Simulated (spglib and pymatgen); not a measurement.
```cif
data_Ba8O24Os4Sc4
_chemical_formula_sum 'Ba8 Sc4 Os4 O24'
_space_group_name_H-M_alt 'Fm-3m'
_space_group_IT_number 225
_space_group_name_Hall '-F 4 2 3'
_cell_length_a 8.19852
_cell_length_b 8.19852
_cell_length_c 8.19852
_cell_angle_alpha 90.000
_cell_angle_beta 90.000
_cell_angle_gamma 90.000
loop_
_atom_site_label
_atom_site_type_symbol
_atom_site_symmetry_multiplicity
_atom_site_Wyckoff_symbol
_atom_site_fract_x
_atom_site_fract_y
_atom_site_fract_z
_atom_site_occupancy
Ba1 Ba 8 c 0.25000 0.25000 0.25000 1
Sc1 Sc 4 b 0.50000 0.50000 0.50000 1
Os1 Os 4 a 0.00000 0.00000 0.00000 1
O1 O 24 e 0.00000 0.00000 0.24205 1
```

**Question.** Decompose the zone-centre vibrations into irreducible representations and say which are IR or Raman active.

**Answer.** Point group m-3m, 10 atoms in the primitive cell, 30 modes. Γ = A1g + Eg + T1g + 2T2g + 5T1u + T2u. Acoustic: T1u. IR active: 4T1u. Raman active: A1g + Eg + 2T2g. Silent: T1g + T2u. (Labels as in phonopy's character tables, standard setting.)

Coordinates from mp-1205674 of the Materials Project (computed, not measured). Analysis: spglib and pymatgen, 0.01 Å.
